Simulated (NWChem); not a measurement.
Species: C3H4BrF; SMILES FC1(Br)CC1

Computed with NWChem. Pople sets run with spherical d functions. All runs use the structure optimised with PBE0/def2-SVP. Level B3LYP/6-31G*: energy and gradient on several grids; changes count from the extra-fine grid, which is no exact limit either.

Question: Which is the coarsest grid (xfine; xcoarse; fine; medium; coarse) from which on the energy stays within 500 μHa and each gradient component within 500 μHa/bohr of xfine?

Answer: coarse.
| grid | size of the energy change (μHa) | largest change of a gradient component (μHa/bohr) |
|---|---|---|
| xcoarse | 1000 | 4000 |
| coarse | < 10 | 100 |
| medium | < 10 | < 30 |
| fine | < 10 | < 30 |
| xfine | < 10 | < 30 |
